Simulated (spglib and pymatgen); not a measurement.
Space group P-3m1 (No. 164); a = b = 5.9873 Å, c = 8.1361 Å, α = β = 90.00°, γ = 120.00°

| atom | site | symmetry | x | y | z |
|---|---|---|---|---|---|
| Cs | 1a | -3m. | 0.0000 | 0.0000 | 0.0000 |
| Tm | 1b | -3m. | 0.0000 | 0.0000 | 0.5000 |
| W | 2d | 3m. | 0.3333 | 0.6667 | 0.2668 |
| O | 6i | .m. | 0.1690 | 0.3379 | 0.3372 |
| O | 2d | 3m. | 0.3333 | 0.6667 | 0.0518 |

All Cs atoms are moved by 0.15 Å along [110], the rest is kept.

**Question.** Give the symmetry of the changed crystal and its independent sites.

**Answer.** Monoclinic, point group 2 (order 2, from 12), Pearson symbol mS24. Sites in one of the equivalent settings:

Space group C2 (No. 5); a = 10.370 Å, b = 5.987 Å, c = 8.136 Å, α = β = γ = 90.00°

| atom | site | symmetry | x | y | z |
|---|---|---|---|---|---|
| Cs | 2a | 2 | 0.0000 | 0.0251 | 0.0000 |
| Tm | 2b | 2 | 0.5000 | 0.5000 | 0.5000 |
| W | 4c | 1 | 0.3333 | 0.0000 | 0.2668 |
| O | 4c | 1 | 0.1690 | 0.0000 | 0.3372 |
| O | 4c | 1 | 0.0845 | 0.2535 | 0.6628 |
| O | 4c | 1 | 0.4155 | 0.2465 | 0.3372 |
| O | 4c | 1 | 0.3333 | 0.0000 | 0.0518 |

The structure is the DFT-relaxed one (GGA, GGA+U or r2SCAN) of Materials Project entry mp-1213213. (spglib and pymatgen; tolerance 0.01 Å.)
